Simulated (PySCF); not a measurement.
Level of theory: B3LYP-D3(BJ)/def2-TZVP // TPSS-D3(BJ)/def2-SVP run with PySCF. All species are isolated molecules in the gas phase. One relaxed conformer stands for a flexible species; it need not be the lowest. B3LYP has the VWN-RPA correlation part, as in Gaussian. 

Reference species: [Cd(N(CH3)2)2] (neutral, multiplicity 1).

```
Property                Value
-------------------  --------
HOMO                 -5.37 eV
coordination number         2
```

Changed species: [Cd(N(CH3)2)(Br)] (1 of 2 N(CH3)2 replaced by Br; the reference has 0 of 2 N(CH3)2 replaced by Br).

Q: What does the change do to the HOMO and coordination number?

A: the HOMO decreases by 0.52 eV, to -5.89 eV; the coordination number hardly moves.
